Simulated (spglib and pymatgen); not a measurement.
This cell was written in a non-standard basis with a shifted origin.

```cif
data_Cl8In8Te8
_chemical_formula_sum 'Cl8 In8 Te8'
_space_group_name_H-M_alt 'P 1'
_space_group_IT_number 1
_cell_length_a 17.56017
_cell_length_b 7.20347
_cell_length_c 10.76531
_cell_angle_alpha 135.012
_cell_angle_beta 88.121
_cell_angle_gamma 67.242
loop_
_space_group_symop_operation_xyz
  'x, y, z'
loop_
_atom_site_label
_atom_site_type_symbol
_atom_site_fract_x
_atom_site_fract_y
_atom_site_fract_z
_atom_site_occupancy
Cl1 Cl 0.03443 0.89493 0.63103 1
Cl2 Cl 0.69855 0.35008 0.51230 1
Cl3 Cl 0.19855 0.18680 0.79520 1
Cl4 Cl 0.53443 0.29843 0.00471 1
Cl5 Cl 0.06535 0.33309 0.60011 1
Cl6 Cl 0.56535 0.73659 0.97379 1
Cl7 Cl 0.40123 0.44472 0.80962 1
Cl8 Cl 0.90123 0.28144 0.09252 1
In1 In 0.27643 0.78854 0.12211 1
In2 In 0.98939 0.38729 0.43380 1
In3 In 0.11039 0.64529 0.31280 1
In4 In 0.77643 0.43682 0.02963 1
In5 In 0.32335 0.84298 0.48271 1
In6 In 0.61039 0.24423 0.17102 1
In7 In 0.82335 0.19470 0.57519 1
In8 In 0.48939 0.98623 0.29202 1
Te1 Te 0.97177 0.86270 0.24162 1
Te2 Te 0.47177 0.58130 0.51944 1
Te3 Te 0.79854 0.73094 0.95800 1
Te4 Te 0.80124 0.90058 0.64682 1
Te5 Te 0.12801 0.05022 0.08538 1
Te6 Te 0.62801 0.76882 0.36320 1
Te7 Te 0.29854 0.40598 0.14952 1
Te8 Te 0.30124 0.22554 0.45530 1
```

Q: Determine the space group and list the independent atoms.

A: Monoclinic, point group 2/m, Pearson symbol mP24; the primitive cell holds 24 atoms. Sites, in one of the equivalent choices of origin:

Space group P2₁/c (No. 14); a = 7.622 Å, b = 14.293 Å, c = 7.203 Å, α = 90.00°, β = 93.09°, γ = 90.00°

```
atom  site  symmetry       x       y       z
----  ----  --------  ------  ------  ------
In      4e         1  0.2038  0.4765  0.3704
In      4e         1  0.1791  0.1895  0.3704
Te      4e         1  0.1542  0.0014  0.2582
Te      4e         1  0.3889  0.3281  0.2204
Cl      4e         1  0.9368  0.2345  0.0149
Cl      4e         1  0.6086  0.1013  0.2231
```

Structure: Materials Project mp-504630, relaxed with DFT. Worked out with spglib and pymatgen to 0.01 Å.
